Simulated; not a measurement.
## How far to go with the plane-wave cutoff: Cu2WSe4 (Fmm2, 7 atoms in the cell)

```yaml
crystal:
  lattice:
    - [-2.76615, 2.76615, 5.57873]
    - [2.76615, -2.76615, 5.57873]
    - [2.76615, 2.76615, -5.57873]
  atoms:
    - { symbol: Cu, position: [0.00000, 0.50000, 0.50000] }
    - { symbol: Cu, position: [0.50000, 0.00000, 0.50000] }
    - { symbol: W, position: [0.00448, 0.00448, 0.00000] }
    - { symbol: Se, position: [0.88287, 0.36733, 0.00000] }
    - { symbol: Se, position: [0.63267, 0.63267, 0.51554] }
    - { symbol: Se, position: [0.36733, 0.88287, 0.00000] }
    - { symbol: Se, position: [0.11713, 0.11713, 0.48446] }
```

Method of the run: PBEsol, default PAW files made with PBE (plane waves).

Base settings: basis.ecutwfc = 420 eV; kpoints.mp_grid.grid = 3 3 3; hamiltonian.xc = pbesol; hamiltonian.pseudopotentials = {kind: paw} (the program's default PAW files); scf.occupations.method = fermi_dirac; scf.occupations.width = 0.05 eV.

The second cell is the first with its lattice scaled by 0.98.

The mesh stays at the base's, so the ladder's end is converged at best in this setting alone.

The first pressure column holds the program's estimate of the finite-basis (Pulay) stress, which hides part of the cutoff error; the other is without it.

Only quantities that move along the ladder and can be compared are tabulated.

The count of work is k-points × plane waves × bands × iterations; it is no time. 

The starting cell comes from a database of computed structures (which also holds hypothetical and non-ambient phases and stackings), without a prior relaxation at this level. Its lattice was rescaled by up to half a per cent. One atom was moved a little off its site on purpose. In the base run, forces exceed 1 eV/Å.

```tsv
basis.ecutwfc	free energy less the last step's (meV/atom)	energy of the compressed cell less the first (meV/atom)	pressure (GPa)	pressure without the Pulay estimate (GPa)	largest difference of a force vector from the last step's (eV/Å)	count of work / last
145 eV	43294.18	235.51	-1.85	-960.44	0.953	0.076
170 eV	18366.23	-309.53	2.28	-461.51	0.651	0.092
190 eV	9469.18	-67.53	2.06	-267.60	0.505	0.11
210 eV	4678.75	-9.57	2.99	-152.07	0.211	0.13
230 eV	2201.17	32.50	1.90	-83.59	0.168	0.15
250 eV	989.09	33.94	0.85	-44.07	0.088	0.14
295 eV	130.28	26.11	-0.04	-8.26	0.024	0.20
335 eV	15.68	24.97	0.03	-1.24	0.008	0.22
380 eV	2.42	24.39	0.00	-0.08	0.003	0.26
420 eV	1.54	24.30	-0.01	-0.04	0.001	0.31
460 eV	0.89	24.29	-0.01	-0.04	0.001	0.34
505 eV	0.43	24.30	-0.01	-0.03	0.000	0.35
565 eV	0.22	24.30	-0.01	-0.02	0.000	0.42
630 eV	0.12	24.29	-0.01	-0.02	0.000	0.49
735 eV	0.05	24.29	-0.01	-0.01	0.000	0.62
840 eV	0.02	24.28	-0.01	-0.01	0.000	0.75
1010 eV	0.00	24.28	-0.01	-0.01	0.000	1.0
```

Coarsest basis.ecutwfc that holds the free energy within 2 meV/atom of the last step, with all finer ones: 420 eV, at 0.31 of the last step's count of work; the step before is off by 2.4 meV/atom.

Coarsest basis.ecutwfc that holds the pressure without the Pulay estimate within 0.2 GPa of the last step, with all finer ones: 380 eV, at 0.26 of the last step's count of work; the step before is off by 1.2 GPa.

Coarsest basis.ecutwfc that holds the pressure within 0.1 GPa of the last step, with all finer ones: 295 eV, at 0.20 of the last step's count of work; the step before is off by 0.87 GPa.

The energy difference between the two cells stays within 1 meV/atom of the last step's from 335 eV on, the total only from 460 eV on: much of the error is common to both cells and cancels.

At the lowest cutoff the pressure without the Pulay estimate lies 960 GPa under the last step's, the usual sign of Pulay stress in an incomplete plane-wave basis.

Keys are those of the program.
